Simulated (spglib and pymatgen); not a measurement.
Space group Cmc2₁ (No. 36); a = 10.7972 Å, b = 7.3739 Å, c = 5.9003 Å, α = 90.00°, β = 90.00°, γ = 90.00°

```csv
atom,site,symmetry,x,y,z
Rb,8b,1,0.3372,0.1423,0.2557
Zr,4a,m..,0.0000,0.0878,0.2366
O,8b,1,0.1241,0.0094,0.4931
O,4a,m..,0.0000,0.3462,0.2058
```

In the conventional cell, repeated periodically, the O atom at (0.0000, 0.3462, 0.2058) of the first cell is removed; no atom relaxes.

**Question.** Give the symmetry of the changed crystal and its independent sites.

**Answer.** Monoclinic, point group m (order 2, from 4), Pearson symbol mP23. Sites in one of the equivalent settings:

Space group Pm (No. 6); a = 5.900 Å, b = 10.797 Å, c = 7.374 Å, α = 90.00°, β = 90.00°, γ = 90.00°

| atom | site | symmetry | x | y | z |
|---|---|---|---|---|---|
| Rb | 2c | 1 | 0.7443 | 0.3372 | 0.8577 |
| Rb | 2c | 1 | 0.2443 | 0.3372 | 0.1423 |
| Zr | 1b | m | 0.2634 | 0.5000 | 0.5878 |
| Zr | 1b | m | 0.7634 | 0.5000 | 0.4122 |
| O | 2c | 1 | 0.5069 | 0.1241 | 0.9906 |
| O | 2c | 1 | 0.0069 | 0.1241 | 0.0094 |
| O | 1b | m | 0.2942 | 0.5000 | 0.8462 |
| O | 1b | m | 0.7942 | 0.5000 | 0.1538 |
| Rb | 2c | 1 | 0.7443 | 0.1628 | 0.3577 |
| Rb | 2c | 1 | 0.2443 | 0.1628 | 0.6423 |
| Zr | 1a | m | 0.2634 | 0.0000 | 0.0878 |
| Zr | 1a | m | 0.7634 | 0.0000 | 0.9122 |
| O | 2c | 1 | 0.5069 | 0.3759 | 0.4906 |
| O | 2c | 1 | 0.0069 | 0.3759 | 0.5094 |
| O | 1a | m | 0.2942 | 0.0000 | 0.3462 |

Coordinates from mp-756156 of the Materials Project (computed, not measured). Worked out with spglib and pymatgen to 0.01 Å.
